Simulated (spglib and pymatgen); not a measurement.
## Rb$_{4}$CuSi$_{2}$O$_{7}$ in P-1

Space group P-1 (No. 2); a = 6.3732 Å, b = 7.2198 Å, c = 7.2957 Å, α = 114.55°, β = 100.23°, γ = 108.12°

```csv
atom,site,symmetry,x,y,z
Rb,2i,1,0.3224,0.0775,0.7151
Rb,2i,1,0.0685,0.5435,0.7781
Si,2i,1,0.2154,0.0802,0.2232
Cu,1h,-1,0.5000,0.5000,0.5000
O,2i,1,0.4734,0.2411,0.2324
O,2i,1,0.1831,0.2690,0.4325
O,2i,1,0.2025,0.8585,0.2344
O,1a,-1,0.0000,0.0000,0.0000
```

### Question
Expand the sites to the full conventional cell.

### Answer
14 atoms, in fractional coordinates:

```json
[
 {"atom": "Rb", "x": "0.3224", "y": "0.0775", "z": "0.7151"},
 {"atom": "Rb", "x": "0.6776", "y": "0.9225", "z": "0.2849"},
 {"atom": "Rb", "x": "0.0685", "y": "0.5435", "z": "0.7781"},
 {"atom": "Rb", "x": "0.9315", "y": "0.4565", "z": "0.2219"},
 {"atom": "Si", "x": "0.2154", "y": "0.0802", "z": "0.2232"},
 {"atom": "Si", "x": "0.7846", "y": "0.9198", "z": "0.7768"},
 {"atom": "Cu", "x": "0.5000", "y": "0.5000", "z": "0.5000"},
 {"atom": "O", "x": "0.4734", "y": "0.2411", "z": "0.2324"},
 {"atom": "O", "x": "0.5266", "y": "0.7589", "z": "0.7676"},
 {"atom": "O", "x": "0.1831", "y": "0.2690", "z": "0.4325"},
 {"atom": "O", "x": "0.8169", "y": "0.7310", "z": "0.5675"},
 {"atom": "O", "x": "0.2025", "y": "0.8585", "z": "0.2344"},
 {"atom": "O", "x": "0.7975", "y": "0.1415", "z": "0.7656"},
 {"atom": "O", "x": "0.0000", "y": "0.0000", "z": "0.0000"}
]
```

Structure: Materials Project mp-557618, relaxed with DFT. (spglib and pymatgen; tolerance 0.01 Å.)
